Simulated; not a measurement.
**Amorphous SiCO: valence band and core levels**

Wanted: XPS lines and valence band of amorphous SiCO, from a random start taken through short hot and cool dynamics.

Method: DFT, PBEsol, plane-wave PAW, default files, scalar-relativistic.

Report form: the programs' logs are mostly left out.

### Step 1. The structure

The cell holds 30 atoms: 10 Si, 10 O and 10 C. Its edges and angles: a = 7.509 Å, b = 7.509 Å, c = 7.509 Å, α = 90.0°, β = 90.0°, γ = 90.0°. How the cell was made: glass; density 2.2 g/cm³; hottest run set to 3500 K; random start, relaxed, three short dynamics runs, relaxed.

### Step 2. Dynamics at 3500 K

A short run with the thermostat set to 3500 K, starting from rest and too brief to equilibrate, lets the random network rearrange; the cutoff and mesh are cut down, since only a plausible structure is wanted.

The input, input.yaml:

```yaml
crystal:
  lattice:
    - [7.5090830355, 0.0, 0.0]
    - [0.0, 7.5090830355, 0.0]
    - [0.0, 0.0, 7.5090830355]
  atoms:
    - { symbol: Si, position: [0.88873008, 0.52715691, 1.12177625] }
    - { symbol: Si, position: [0.14667064, 0.48470992, 0.44604767] }
    - { symbol: Si, position: [0.7779637, 0.10537012, 0.79926803] }
    - { symbol: Si, position: [0.49423145, 0.99615439, 0.46598739] }
    - { symbol: Si, position: [0.26319645, 0.85609414, 0.89433064] }
    - { symbol: Si, position: [0.34483571, 0.6914, 0.56995548] }
    - { symbol: Si, position: [0.55349501, 0.39435787, 0.56174089] }
    - { symbol: Si, position: [0.0826274, 0.19817173, 1.11952351] }
[... 18 atom lines left out ...]
    - { symbol: C, position: [0.80424986, 0.8971684, 0.67685242] }
    - { symbol: C, position: [0.45347774, 0.96236437, 0.7640379] }
    - { symbol: C, position: [0.61675959, 0.90662788, 0.65989069] }
    - { symbol: C, position: [0.37587133, 0.31976354, 0.39685591] }
kpoints:
  mp_grid: { grid: [1, 1, 1] }
scf:
  occupations: { method: fermi_dirac, width: 0.1 }
  n_extra_bands: 21
hamiltonian:
  xc: pbesol
  pseudopotentials: { kind: paw }
output:
  forces: true
basis:
  ecutwfc: 320
md:
  timestep: 1.5
  n_steps: 150
  ensemble: nvt_langevin
  temperature: 3500
  seed: 0
```

Run with:

```
$ dft run input.yaml --threads 8 --pin off --max-ram 40960MiB --backend cuda --events-out ev --progress --plain --runs-dir out
```

It took 22 s on 1 × NVIDIA GB200 with 8 threads of Arm Neoverse V2, shared host; peak memory 1 GiB.

The trajectory, sampled:

```csv
time (fs),T (K),potential (meV/atom)
0.0,0,0.0
15.0,720,46.6
30.0,1111,97.8
45.0,1376,103.8
60.0,1452,195.6
75.0,1545,255.3
90.0,2244,219.0
105.0,2059,274.9
120.0,2169,305.5
135.0,2659,247.2
150.0,2384,273.8
165.0,2787,217.4
180.0,2143,305.3
195.0,2681,327.5
210.0,3217,265.9
225.0,2395,336.2
```

Mean square displacement at the end: Si 0.64 Å², O 0.98 Å², C 0.56 Å².

Positions (Å) and forces (eV/Å) at 225.0 fs:

```xyz
30
Lattice="7.509 0.000 0.000 0.000 7.509 0.000 0.000 0.000 7.509" Properties=species:S:1:pos:R:3:forces:R:3 pbc="T T T"
Si    7.373    5.506    8.336    0.291    1.607   -1.299
Si    1.677    3.888    2.480    1.209    0.480    0.659
Si    6.351    1.741    5.861    1.423    2.568   -1.957
Si    4.366    8.243    2.782   -0.094   -0.487    1.152
Si    2.329    6.797    6.432    0.349    0.401    0.124
Si    3.537    5.450    3.756   -3.251    1.512   -1.894
Si    4.906    3.567    2.727   -0.123    1.031    0.672
Si    1.463    2.332    7.527   -3.935   -2.212   -2.159
Si    0.239    7.725    2.913    0.593   -2.652    3.609
Si    6.510    0.919    1.049   -0.143    1.184    1.305
O     3.090    6.966    2.767    2.190   -1.328    0.866
O     2.817    3.584    6.052    0.884   -0.762   -3.339
O     0.025    2.281    8.628    0.325    2.115   -3.810
O     5.742    0.889   -0.355   -0.030    0.135    0.877
O     7.989    4.983    2.220    0.490   -1.125    1.186
O     3.185    1.036    4.417   -1.463    1.647   -0.310
O     4.976    5.124    2.985    0.202    1.575    1.493
O     5.547   -0.226    1.898    0.582    1.416   -0.374
O     1.074    2.659    3.343   -2.866   -1.751    1.442
O     3.107    5.369    7.017    0.555    3.711   -0.291
C     6.032    2.390    2.814    4.104   -3.688    2.315
C     2.565    2.592    1.240    2.276    3.030    3.001
C     3.223    4.744    5.828   -0.668   -3.077    1.509
C     1.583    7.784    7.658   -2.293    1.595    2.053
C     0.587    7.552    1.194    0.978   -3.608   -3.356
C     7.277    1.921    3.313    0.828    3.432   -0.009
C     5.808    7.911    4.562    1.808   -0.940   -0.603
C     3.472    7.921    5.478    2.314   -0.090    0.228
C     4.956    7.857    5.529   -3.925   -1.792   -1.249
C     3.738    2.820    1.823   -2.608   -3.924   -1.838
```

The pair distribution g(r) has structure finer than the step of the table below, so its rows give means over 0.2 Å, whole bins alone (the curve runs from 0.0329 to 5.22 Å). Peaks (Å: height): Si–Si 2.53: 1.80, 3.06: 3.57, 3.19: 2.27, 4.57: 1.97; Si–O 1.68: 6.16, 2.79: 1.73, 3.58: 2.00, 4.63: 1.37; Si–C 1.74: 5.07, 2.20: 1.72, 2.33: 1.53, 2.99: 2.08; O–O 2.27: 2.25, 2.60: 2.09, 3.06: 1.51, 4.11: 1.29; O–C 1.35: 3.18, 2.60: 1.81, 2.86: 2.90, 3.32: 1.98.

From the last frames. Pair distribution g(r) against r; means over each step:

```csv
r (Å),Si–Si,Si–O,Si–C,O–O,O–C
1.0,0,0,0,0,0
1.2,0,0,0,0,1.50
1.4,0,0.343,0,0,1.90
1.6,0,3.95,0.967,0,0.341
1.8,0,3.93,2.75,0,0.0426
2.0,0,0.433,1.73,0.165,0.123
2.2,0.0782,0.466,1.09,1.02,0.744
2.4,0.941,0.192,1.25,1.10,0.681
2.6,0.604,0.161,1.12,1.81,1.37
2.8,0.788,0.992,1.54,1.38,2.13
3.0,2.09,0.631,1.53,0.823,1.16
3.2,1.57,1.15,0.773,0.391,1.04
3.4,0.798,1.16,0.667,0.682,1.43
3.6,0.732,1.60,0.738,0.663,1.18
3.8,0.814,1.20,0.656,0.896,1.15
4.0,0.685,0.765,0.733,1.19,1.21
4.2,1.25,1.14,0.830,0.735,0.765
4.4,0.819,0.962,0.916,0.686,0.941
4.6,1.45,1.16,0.979,0.774,0.973
4.8,1.02,0.899,1.03,0.943,0.872
5.0,1.27,0.973,1.02,0.976,1.06
```

Beyond half the shortest lattice vector, 3.8 Å, g(r) counts periodic images.

Numbers from this step:

```
free energy             : -14262.4356 eV
energy at zero smearing : -14262.3667 eV
smearing term TS        : 0.1379 eV
Fermi energy            : 5.117 eV
gap by band count       : 0.4373 eV
symmetry operations     : 1
```

### Step 3. Dynamics at 1925 K

A short run with the thermostat set to 1925 K, starting from rest and too brief to equilibrate, lets it settle further; the cutoff and mesh are cut down, since only a plausible structure is wanted.

The input, input.yaml:

```yaml
crystal:
  lattice:
    - [7.5090830355, 0.0, 0.0]
    - [0.0, 7.5090830355, 0.0]
    - [0.0, 0.0, 7.5090830355]
  atoms:
    - { symbol: Si, position: [0.9818749048, 0.7332105453, 1.1101880935] }
    - { symbol: Si, position: [0.2233099436, 0.5178240301, 0.3302930083] }
    - { symbol: Si, position: [0.8457731265, 0.2318525699, 0.7805783103] }
    - { symbol: Si, position: [0.5814902798, 1.0977677763, 0.3705185218] }
    - { symbol: Si, position: [0.3101024823, 0.9052046204, 0.8566056807] }
    - { symbol: Si, position: [0.4709743777, 0.7258142295, 0.50022939] }
    - { symbol: Si, position: [0.6534084223, 0.4750076888, 0.3631848391] }
    - { symbol: Si, position: [0.1948052842, 0.3105118263, 1.0024025715] }
[... 18 atom lines left out ...]
    - { symbol: C, position: [0.7734883545, 1.0535659061, 0.607523132] }
    - { symbol: C, position: [0.4623892416, 1.0548945489, 0.7295077865] }
    - { symbol: C, position: [0.659987615, 1.0463160552, 0.7363309593] }
    - { symbol: C, position: [0.4978050286, 0.3754997099, 0.2427833783] }
kpoints:
  mp_grid: { grid: [1, 1, 1] }
scf:
  occupations: { method: fermi_dirac, width: 0.1 }
  n_extra_bands: 21
hamiltonian:
  xc: pbesol
  pseudopotentials: { kind: paw }
output:
  forces: true
basis:
  ecutwfc: 320
md:
  timestep: 1.5
  n_steps: 120
  ensemble: nvt_langevin
  temperature: 1925
  seed: 0
```

Elapsed: 20 s, on 1 × NVIDIA GB200 with 8 threads; peak memory 1 GiB.

Rows from the run:

```csv
time (fs),T (K),potential (meV/atom)
0.0,0,0.0
12.0,1750,-180.2
24.0,1871,-176.0
36.0,1574,-141.5
48.0,1807,-173.4
60.0,1906,-156.7
72.0,1699,-122.4
84.0,2229,-156.5
96.0,2331,-165.4
108.0,2137,-178.3
120.0,1873,-184.1
132.0,1854,-177.5
144.0,1858,-227.8
156.0,1875,-246.7
168.0,2170,-280.0
180.0,1996,-293.1
```

Mean square displacement at the end: Si 0.62 Å², O 0.63 Å², C 0.69 Å².

Positions (Å) and forces (eV/Å) at 180.0 fs:

```xyz
30
Lattice="7.509 0.000 0.000 0.000 7.509 0.000 0.000 0.000 7.509" Properties=species:S:1:pos:R:3:forces:R:3 pbc="T T T"
Si    7.781    6.471    8.051   -0.123   -3.041   -0.944
Si    2.053    4.510    2.106   -0.302   -2.287    2.032
Si    7.642    1.597    5.921   -2.885   -1.505    0.116
Si    4.354    8.379    2.209   -3.267   -1.476    0.282
Si    2.572    7.580    5.577   -2.184   -1.524    0.870
Si    3.479    5.901    3.179    0.504   -0.203    0.202
Si    5.271    3.464    2.415    1.129   -2.352   -0.739
Si    1.821    2.803    7.021    1.848   -0.197    2.661
Si    0.472    7.666    4.217    1.168    0.681   -1.477
Si    6.568    1.108    0.790    1.549    0.002    3.759
O     3.264    7.156    2.096   -0.451   -0.937   -0.565
O     2.816    3.372    5.891    1.767    2.614   -2.757
O     0.297    3.092    6.509    0.655    3.399    0.025
O     6.183    1.405   -0.696   -0.906    0.214   -1.754
O     8.229    5.173    1.508   -0.519    0.111   -0.390
O     4.349    1.130    3.787   -0.451   -0.780    2.782
O     4.804    4.922    2.526   -0.621    3.738    1.716
O     5.630    0.105    1.754    3.014   -1.252   -2.306
O     1.440    3.004    3.309   -2.807   -0.642   -2.289
O     2.689    5.623    6.121   -0.201    0.028   -0.684
C     6.747    2.471    2.090   -0.252    1.279    0.089
C     2.979    3.243    1.090   -2.897    0.331   -1.102
C     3.132    4.721    5.313   -1.035   -0.830    1.835
C     1.426    8.475    7.106    2.425   -0.635   -0.857
C     0.919    8.038    0.902   -0.574    2.232    0.722
C     7.909    2.171    2.770    3.269    0.644    0.635
C     6.552    6.943    5.096    1.331   -0.483   -0.401
C     4.064    7.239    4.528    1.330    1.429   -0.295
C     5.318    6.881    5.026   -0.670    0.042   -0.283
C     3.934    2.472    1.634    0.157    1.400   -0.883
```

The pair distribution g(r) has structure finer than the step of the table below, so its rows give means over 0.2 Å, whole bins alone (the curve runs from 0.0329 to 5.22 Å). Peaks (Å: height): Si–Si 2.27: 2.49, 2.53: 2.40, 2.99: 2.30, 4.57: 2.15; Si–O 1.68: 8.68, 3.45: 2.37, 5.03: 1.78; Si–C 1.87: 5.12, 2.07: 2.24, 2.86: 2.82, 4.76: 1.75; O–O 2.60: 1.71, 2.73: 1.72, 2.92: 1.95, 3.52: 1.87; O–C 1.28: 6.25, 3.06: 2.33, 4.04: 1.49, 4.70: 1.37.

From the last frames. The pair distribution g(r) by r; means over each step:

```csv
r (Å),Si–Si,Si–O,Si–C,O–O,O–C
1.0,0,0,0,0,0
1.2,0,0,0,0,1.67
1.4,0,0.116,0,0,1.87
1.6,0,5.62,0.323,0,0.252
1.8,0,2.93,3.46,0,0
2.0,0.0639,0.710,2.30,0,0.118
2.2,0.995,0,0.554,0.754,0.253
2.4,1.25,0,0.635,1.10,0.552
2.6,1.34,0.243,1.18,1.33,0.996
2.8,0.988,0.802,1.79,1.38,1.84
3.0,1.82,0.850,1.15,0.706,1.93
3.2,0.825,0.914,0.790,0.645,1.95
3.4,1.08,1.57,0.975,0.732,1.19
3.6,0.332,1.37,0.659,1.29,0.564
3.8,0.362,1.16,0.740,0.983,0.957
4.0,1.04,0.979,1.22,0.859,1.07
4.2,0.962,0.875,0.983,0.945,0.802
4.4,0.945,0.854,0.957,0.638,1.11
4.6,1.20,0.773,0.700,0.719,0.944
4.8,0.576,0.965,1.14,1.07,0.876
5.0,1.16,1.48,0.756,0.934,0.943
```

Beyond half the shortest lattice vector, 3.8 Å, g(r) counts periodic images.

This step gave:

| Item | Value |
| --- | --- |
| free energy | -14271.2273 eV |
| energy at zero smearing | -14271.1837 eV |
| smearing term TS | 0.08715 eV |
| Fermi energy | 5.010 eV |
| gap by band count | 0.5656 eV |

### Step 4. Dynamics at 300 K

A short run with the thermostat set to 300 K, starting from rest and too brief to equilibrate, lets it settle further; the cutoff and mesh are cut down, since only a plausible structure is wanted.

The input, input.yaml:

```yaml
crystal:
  lattice:
    - [7.5090830355, 0.0, 0.0]
    - [0.0, 7.5090830355, 0.0]
    - [0.0, 0.0, 7.5090830355]
  atoms:
    - { symbol: Si, position: [1.0362044765, 0.8616906105, 1.0721517221] }
    - { symbol: Si, position: [0.2733481819, 0.6006433454, 0.2804441818] }
    - { symbol: Si, position: [1.017641876, 0.2126290163, 0.7885590687] }
    - { symbol: Si, position: [0.579828553, 1.1159052832, 0.2942425665] }
    - { symbol: Si, position: [0.3424928776, 1.0094879469, 0.742751842] }
    - { symbol: Si, position: [0.4632608047, 0.7857901405, 0.4234136279] }
    - { symbol: Si, position: [0.7019624423, 0.4612926793, 0.3216277206] }
    - { symbol: Si, position: [0.2425164371, 0.3732449393, 0.935017703] }
[... 18 atom lines left out ...]
    - { symbol: C, position: [0.8725669863, 0.9245988899, 0.6786840134] }
    - { symbol: C, position: [0.5412640529, 0.9640939425, 0.6030328771] }
    - { symbol: C, position: [0.7082463632, 0.9163545719, 0.6692922816] }
    - { symbol: C, position: [0.5238470538, 0.3292112291, 0.2176084132] }
kpoints:
  mp_grid: { grid: [1, 1, 1] }
scf:
  occupations: { method: fermi_dirac, width: 0.1 }
  n_extra_bands: 21
hamiltonian:
  xc: pbesol
  pseudopotentials: { kind: paw }
output:
  forces: true
basis:
  ecutwfc: 320
md:
  timestep: 1.5
  n_steps: 80
  ensemble: nvt_langevin
  temperature: 300
  seed: 0
```

It took 14 s on 1 × NVIDIA GB200 with 8 threads; peak memory 1 GiB.

The trajectory, sampled:

```csv
time (fs),T (K),potential (meV/atom)
0.0,0,0.0
9.0,670,-86.4
15.0,714,-93.3
24.0,897,-127.5
33.0,784,-114.2
39.0,774,-121.5
48.0,808,-136.9
57.0,753,-137.5
63.0,917,-159.9
72.0,683,-155.6
81.0,694,-166.0
87.0,692,-175.2
96.0,598,-170.5
105.0,548,-172.0
111.0,491,-173.2
120.0,444,-169.0
```

Mean square displacement at the end: Si 0.18 Å², O 0.33 Å², C 0.17 Å².

Positions (Å) and forces (eV/Å) at 120.0 fs:

```xyz
30
Lattice="7.509 0.000 0.000 0.000 7.509 0.000 0.000 0.000 7.509" Properties=species:S:1:pos:R:3:forces:R:3 pbc="T T T"
Si    8.140    6.057    7.777    0.326    0.273    0.985
Si    2.059    4.372    2.239   -0.790    0.621    0.504
Si    7.712    2.000    5.927   -1.423    1.229    0.234
Si    4.044    8.155    1.882    0.065   -1.481   -0.939
Si    2.387    7.510    5.451   -0.185   -0.870    0.000
Si    3.626    5.582    3.398   -1.635    1.148    0.943
Si    5.126    3.162    2.521    2.492    1.430    1.276
Si    2.250    2.871    6.939   -1.421   -0.388   -2.056
Si    0.628    8.238    3.972    0.333    0.475   -0.207
Si    6.734    1.118    0.907   -1.417    0.541   -1.772
O     3.305    6.667    2.055    0.613    0.031   -0.236
O     3.260    3.621    5.690    0.009    0.002    0.316
O     0.897    3.581    6.312   -0.991   -1.359   -0.061
O     6.368    1.824   -0.628    0.823    0.161   -0.064
O     8.322    5.413    1.848    0.146   -0.490   -1.290
O     3.862    1.179    3.483   -0.073   -1.041    0.182
O     4.978    4.656    3.341    1.341   -1.821   -1.547
O     5.373    0.150    1.016    0.515    0.169    0.976
O     1.263    3.249    3.281    2.210    1.484   -0.159
O     2.725    5.832    6.158   -0.160   -1.140   -0.625
C     6.800    2.428    2.169   -0.219   -0.152    0.830
C     2.881    3.235    0.985   -1.105    1.885    1.273
C     3.136    4.846    5.318    0.658    2.658   -0.516
C     1.493    8.551    6.817    1.466   -0.810    0.766
C     0.842    7.892    0.518    1.211   -0.387   -0.355
C     8.147    2.245    2.769   -3.731   -1.669   -0.112
C     6.549    7.435    4.189   -1.620   -0.171    0.672
C     3.943    7.494    4.377    0.316    0.672    0.497
C     5.339    7.448    4.564    1.874   -0.719   -0.401
C     3.890    2.429    1.383    0.374   -0.284    0.888
```

The pair distribution g(r) has structure finer than the step of the table below, so its rows give means over 0.25 Å, whole bins alone (the curve runs from 0.0329 to 5.22 Å). Peaks (Å: height): Si–Si 2.464: 2.11, 2.990: 4.02, 4.304: 1.87, 4.501: 1.71; Si–O 1.675: 10.5, 3.121: 1.78, 3.712: 1.81; Si–C 1.807: 7.66, 2.792: 3.62, 3.055: 2.75, 3.449: 1.78; O–O 2.464: 2.53, 2.661: 2.17, 2.990: 1.72, 3.778: 2.78; O–C 1.281: 4.29, 2.727: 2.67, 3.055: 1.85, 3.318: 2.50.

From the last frames. Table of pair distribution g(r) by r; means over each step:

```csv
r (Å),Si–Si,Si–O,Si–C,O–O,O–C
1.00,0,0,0,0,0
1.25,0,0,0,0,1.70
1.50,0,1.96,0.00696,0,1.20
1.75,0,5.46,3.41,0,0
2.00,0,0.185,2.34,0,0
2.25,0.974,0,0.302,0.578,0.331
2.50,0.966,0.340,0.284,1.64,0.687
2.75,0.534,0.747,1.97,1.26,1.61
3.00,2.44,0.679,1.42,1.40,1.50
3.25,1.07,0.899,0.538,0.690,1.67
3.50,0.284,0.814,1.03,0.345,1.31
3.75,0.633,1.50,0.708,1.35,0.837
4.00,0.841,1.30,0.879,1.02,0.901
4.25,1.21,1.07,0.917,0.510,1.23
4.50,1.33,0.955,1.33,0.495,1.16
4.75,0.766,1.18,0.946,1.35,0.855
5.00,0.874,0.933,0.859,1.11,0.770
```

Beyond half the shortest lattice vector, 3.8 Å, g(r) counts periodic images.

Numbers from this step:

- free energy: -14276.2987 eV
- energy at zero smearing: -14276.2384 eV
- smearing term TS: 0.1206 eV
- Fermi energy: 4.983 eV
- gap by band count: 0.4663 eV

### Step 5. Relaxing the atoms

The free atoms are relaxed at fixed cell.

The quenched cell is relaxed to a local minimum.

The input, input.yaml:

```yaml
crystal:
  lattice:
    - [7.5090830355, 0.0, 0.0]
    - [0.0, 7.5090830355, 0.0]
    - [0.0, 0.0, 7.5090830355]
  atoms:
    - { symbol: Si, position: [1.0840010027, 0.8065785287, 1.0356626702] }
    - { symbol: Si, position: [0.274177246, 0.5821948943, 0.2981235925] }
    - { symbol: Si, position: [1.0270327127, 0.266344254, 0.7893174892] }
    - { symbol: Si, position: [0.5385481495, 1.0859623273, 0.2506877637] }
    - { symbol: Si, position: [0.3178665647, 1.0000964224, 0.7258993456] }
    - { symbol: Si, position: [0.4829065927, 0.7433368653, 0.4525524828] }
    - { symbol: Si, position: [0.6826520163, 0.421059498, 0.3357120561] }
    - { symbol: Si, position: [0.2996425648, 0.3823369451, 0.9240788226] }
[... 18 atom lines left out ...]
    - { symbol: C, position: [0.8720798017, 0.9900874748, 0.557816025] }
    - { symbol: C, position: [0.5250761286, 0.9980191828, 0.5829533482] }
    - { symbol: C, position: [0.7109974334, 0.9918182134, 0.6077805529] }
    - { symbol: C, position: [0.5180915425, 0.3235211358, 0.1841674734] }
kpoints:
  mp_grid: { grid: [2, 2, 2] }
scf:
  occupations: { method: fermi_dirac, width: 0.03 }
  n_extra_bands: 23
hamiltonian:
  xc: pbesol
  pseudopotentials: { kind: paw }
output:
  forces: true
relax:
  f_tol: 0.05
  max_steps: 60
```

It took 12 s on 1 × NVIDIA GB200 with 8 threads; peak memory 1.1 GiB; 40 s of CPU time.

Relaxation path:

```csv
step,energy less that of the first step (eV),largest force component (eV/Å)
1,0.0000,3.8923
3,-2.1076,1.2315
5,-2.3302,0.2918
7,-2.3525,0.1196
9,-2.3677,0.0837
11,-2.3721,0.0636
13,-2.3768,0.0685
15,-2.4029,0.2642
17,-2.4639,0.4582
19,-2.5231,0.3678
21,-2.9084,1.1831
23,-3.6987,1.7703
25,-4.1322,0.4991
27,-4.2637,0.3009
29,-4.3015,0.3438
31,-4.3146,0.0902
32,-4.3157,0.0412
```

The atoms that moved most (Å):

```csv
atom,dx,dy,dz,length
O20,1.884,-0.894,0.214,2.096
O11,-0.101,0.225,-1.298,1.321
Si1,1.004,0.506,0.076,1.127
O16,-0.624,-0.743,-0.353,1.032
C23,0.749,-0.417,0.229,0.888
Si6,-0.031,-0.319,0.438,0.543
C28,-0.358,-0.344,-0.105,0.507
O15,0.252,0.032,-0.426,0.496
```

This step gave:

* free energy: -14283.4643 eV
* energy at zero smearing: -14283.4531 eV
* smearing term TS: 0.02247 eV
* Fermi energy: 5.053 eV

The relaxation ends 144 meV an atom lower, with a largest force component of 0.041 eV/Å.

(Part 1 of 3 ends here.)

[Logs are printed without paths, hosts, clocks, repeated set-up lines and the standing remarks that a program may print on its own settings, such as how far it seeks lower states.]

[Hosts, paths, dates, database ids (printed as entryN), source tags and the programs' standing remarks are cut or masked in the printed files.]

[Maps of the electrostatic potential energy from the program leave out the sawtooth potential of an applied field or a dipole correction, so their vacuum need not be flat; work functions include it.]
